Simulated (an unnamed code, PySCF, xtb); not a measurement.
Process, species as SMILES: CCCF + 3 [H][H] (H2) → 3 C (CH4) + F (HF)
Each molecule is optimised on its own at B3LYP-D3(BJ)/def2-TZVP (unnamed code), one conformer each, not searched for the lowest.

Wanted: energy of full hydrogenation (enthalpy at 298 K, with B3LYP-D3(BJ) rigid-rotor harmonic-oscillator terms from PySCF), in kcal/mol. Correlated levels leave the core frozen unless marked. Spin-orbit coupling is left out. Non-relativistic. CBS marks a two-point X^-3 extrapolation of the correlation energy; Hartree-Fock from the larger set. [CCSD(T)-MP2]/basis is that difference in the basis named.

```json
[
 {"level": "GFN1-xTB", "program": "xtb", "energy of full hydrogenation (kcal/mol)": "-56.3"},
 {"level": "HF/cc-pVQZ", "program": "unnamed code", "energy of full hydrogenation (kcal/mol)": "-54.6"},
 {"level": "HF-D4/def2-TZVPD", "program": "PySCF + dftd4", "energy of full hydrogenation (kcal/mol)": "-47.4"},
 {"level": "RI-HF/aug-cc-pVQZ", "program": "unnamed code", "energy of full hydrogenation (kcal/mol)": "-54.7"},
 {"level": "PBE-D3(BJ)/def2-TZVPD", "program": "unnamed code + dftd3", "energy of full hydrogenation (kcal/mol)": "-45.4"},
 {"level": "revPBE-D4/def2-TZVPD", "program": "unnamed code + dftd4", "energy of full hydrogenation (kcal/mol)": "-43.0"},
 {"level": "r2SCAN/def2-TZVPD", "program": "unnamed code", "energy of full hydrogenation (kcal/mol)": "-46.3"},
 {"level": "r2SCAN-D4/def2-TZVPD", "program": "unnamed code + dftd4", "energy of full hydrogenation (kcal/mol)": "-45.8"},
 {"level": "TPSSh-D3(BJ)/def2-TZVPD", "program": "PySCF + dftd3", "energy of full hydrogenation (kcal/mol)": "-42.5"},
 {"level": "TPSSh-D4/def2-TZVPD", "program": "PySCF + dftd4", "energy of full hydrogenation (kcal/mol)": "-42.3"},
 {"level": "r2SCANh/def2-TZVPD", "program": "unnamed code", "energy of full hydrogenation (kcal/mol)": "-47.2"},
 {"level": "r2SCAN0-D4/def2-TZVPD", "program": "unnamed code + dftd4", "energy of full hydrogenation (kcal/mol)": "-47.9"},
 {"level": "CAM-B3LYP/def2-TZVPD", "program": "unnamed code", "energy of full hydrogenation (kcal/mol)": "-49.1"},
 {"level": "B2GP-PLYP-D3(BJ)/def2-TZVPD", "program": "unnamed code + dftd3", "energy of full hydrogenation (kcal/mol)": "-47.4"},
 {"level": "RI-MP2/aug-cc-pVTZ", "program": "unnamed code", "energy of full hydrogenation (kcal/mol)": "-48.6"},
 {"level": "RI-MP2/cc-pVQZ", "program": "unnamed code", "energy of full hydrogenation (kcal/mol)": "-48.8"},
 {"level": "SCS-MP2/aug-cc-pVDZ", "program": "unnamed code", "energy of full hydrogenation (kcal/mol)": "-48.5"},
 {"level": "SCS-MP2/cc-pVDZ", "program": "unnamed code", "energy of full hydrogenation (kcal/mol)": "-45.9"},
 {"level": "CCSD/6-31G", "program": "unnamed code", "energy of full hydrogenation (kcal/mol)": "-40.5"},
 {"level": "CCSD(T)/cc-pVDZ", "program": "unnamed code", "energy of full hydrogenation (kcal/mol)": "-46.0"},
 {"level": "RI-MP2/CBS(aug-cc-pVTZ,aug-cc-pVQZ)+[CCSD(T)-MP2]/aug-cc-pVTZ", "program": "unnamed code", "energy of full hydrogenation (kcal/mol)": "-48.3"}
]
```
